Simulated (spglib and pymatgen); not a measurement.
Yb4(FeB2)3 structure problem

```cif
data_B6Fe3Yb4
_chemical_formula_sum 'Yb4 Fe3 B6'
_space_group_name_H-M_alt 'P 1'
_space_group_IT_number 1
_cell_length_a 8.02590
_cell_length_b 8.02590
_cell_length_c 8.02590
_cell_angle_alpha 40.318
_cell_angle_beta 40.318
_cell_angle_gamma 40.318
loop_
_space_group_symop_operation_xyz
  'x, y, z'
loop_
_atom_site_label
_atom_site_type_symbol
_atom_site_fract_x
_atom_site_fract_y
_atom_site_fract_z
_atom_site_occupancy
Yb1 Yb 0.76286 0.76286 0.76286 1
Yb2 Yb 0.23714 0.23714 0.23714 1
Yb3 Yb 0.57441 0.57441 0.57441 1
Yb4 Yb 0.42559 0.42559 0.42559 1
Fe1 Fe 0.00000 0.00000 0.00000 1
Fe2 Fe 0.89418 0.89418 0.89418 1
Fe3 Fe 0.10582 0.10582 0.10582 1
B1 B 0.35393 0.64607 0.00000 1
B2 B 0.64607 0.35393 0.00000 1
B3 B 0.00000 0.35393 0.64607 1
B4 B 0.00000 0.64607 0.35393 1
B5 B 0.64607 0.00000 0.35393 1
B6 B 0.35393 0.00000 0.64607 1
```

Problem. Find the space group, the conventional cell and the occupied Wyckoff positions.

Solution. Trigonal, point group -3m, Pearson symbol hR13; the primitive cell holds 13 atoms. Sites, in one of the equivalent choices of origin:

Space group R-3m, hexagonal axes (No. 166); a = 5.532 Å, b = 5.532 Å, c = 22.089 Å, α = 90.00°, β = 90.00°, γ = 120.00°

```
atom  site  symmetry       x       y       z
----  ----  --------  ------  ------  ------
Yb      6c        3m  0.0000  0.0000  0.2371
Yb      6c        3m  0.0000  0.0000  0.4256
Fe      3a       -3m  0.0000  0.0000  0.0000
Fe      6c        3m  0.0000  0.0000  0.1058
B      18f        .2  0.0000  0.3539  0.0000
```

Structure: Materials Project mp-1104794, relaxed with DFT. By spglib and pymatgen, symprec 0.01 Å.
